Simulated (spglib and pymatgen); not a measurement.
Simulated powder pattern, Fe Kα, λ = 1.93735 Å (kinematic, ideal powder, no thermal factors, no anomalous dispersion; the 14 strongest lines at most, above 1 %, up to 2θ = 90°):

```csv
2θ (°),I/Imax (%)
21.46,16
34.07,23
34.57,32
43.72,37
43.85,100
51.65,32
53.79,37
54.37,95
65.53,12
65.95,14
68.70,18
71.73,19
78.96,5.3
85.07,13
```

Problem. Which structure gives this pattern?
A) ZrPt, Cmcm (No. 63), a = 3.4333 Å, b = 10.4068 Å, c = 4.2824 Å, α = β = γ = 90.00°
B) ZrSi, Cmcm (No. 63), a = 3.7714 Å, b = 9.9472 Å, c = 3.7568 Å, α = β = γ = 90.00°
C) PtSe2, P-3m1 (No. 164), a = b = 3.7173 Å, c = 5.8201 Å, α = β = 90.00°, γ = 120.00°
D) ZrGe2, Cmcm (No. 63), a = 3.8114 Å, b = 15.2274 Å, c = 3.7743 Å, α = β = γ = 90.00°

Solution. A, ZrPt, Cmcm (No. 63), a = 3.4333 Å, b = 10.4068 Å, c = 4.2824 Å, α = β = γ = 90.00°

Other candidates: ZrSi, DFT-relaxed, Materials Project mp-11322; ZrGe2, DFT-relaxed, Materials Project mp-2430; PtSe2, DFT-relaxed, Materials Project mp-1115.

Structure: Materials Project mp-1065995, relaxed with DFT. By spglib and pymatgen, symprec 0.01 Å.
